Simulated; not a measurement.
Input file for the program: R-PBE/def2-TZVPPD on PH3 (SMILES P) with ghost functions, monomers drawn apart or pushed together. Files ending in .json are basis or fitting sets from the Basis Set Exchange.

Input for the program:
```yaml
crystal:
  periodic: [false, false, false]
  atoms:
    - {symbol: P, position_ang: [0.22906964, 0.89452409, 0.17400230]}
    - {symbol: H, position_ang: [-0.26170783, -0.39410223, -0.14520130]}
    - {symbol: H, position_ang: [-1.05944408, 1.44542373, 0.37322003]}
    - {symbol: H, position_ang: [0.31329521, 1.31271095, -1.17919570]}
basis:
  gaussian:
    orbitals: def2-TZVPPD.json
    ghost_atoms:
      - {symbol: C, position_ang: [1.22975464, -0.08451183, 5.20887169]}
      - {symbol: C, position_ang: [-0.08412551, -0.54700069, 4.79400791]}
      - {symbol: N, position_ang: [-1.12093904, -0.90811273, 4.45288296]}
      - {symbol: H, position_ang: [1.82607175, -0.92165645, 5.57243091]}
      - {symbol: H, position_ang: [1.73639957, 0.37219891, 4.35808477]}
      - {symbol: H, position_ang: [1.13476116, 0.65323087, 6.00593543]}
hamiltonian:
  xc: {name: PBE}
scf: {lower_state_search: off}
```

Output:

```
WARN dft: RAYON_NUM_THREADS=1 ignored (pool sized by the plan → 1); use --threads N
Functional definition: PBE
these checks for a lower state are left out or cut short: stability, starts, cluster_reference, orbital_swaps, neighbouring_geometries, increment
integrals: 0.15 GiB planned
1138 factors; their error is unknown
mean field: 1.12 GiB planned
mean field evaluation 1: about -9332.1508 eV, gradient 1.6e1 eV
mean field evaluation 2: about -9332.4378 eV, gradient 1.5e1 eV
mean field evaluation 4: about -9333.0861 eV, gradient 6.2e-1 eV
mean field evaluation 8: about -9333.0690 eV, gradient 6.4e-3 eV
mean field -9333.06898173 eV, -342.9839588973 hartree, gradient 7.0e-6 eV, S^2 0.000000; 0 other end points of the search recorded, 0 dependent functions left out
reference -9333.06901915 eV, -342.9839602724 hartree; 9, 9 occupied and 252, 252 virtual orbitals, 1138 factors
Total energy: -9333.06901915 eV, -342.9839602724 hartree
Checks for a lower state left out: stability, starts, cluster_reference, orbital_swaps, neighbouring_geometries, increment
```

The calculation finished and met its thresholds.

Cost: very roughly 2.1 core-seconds.
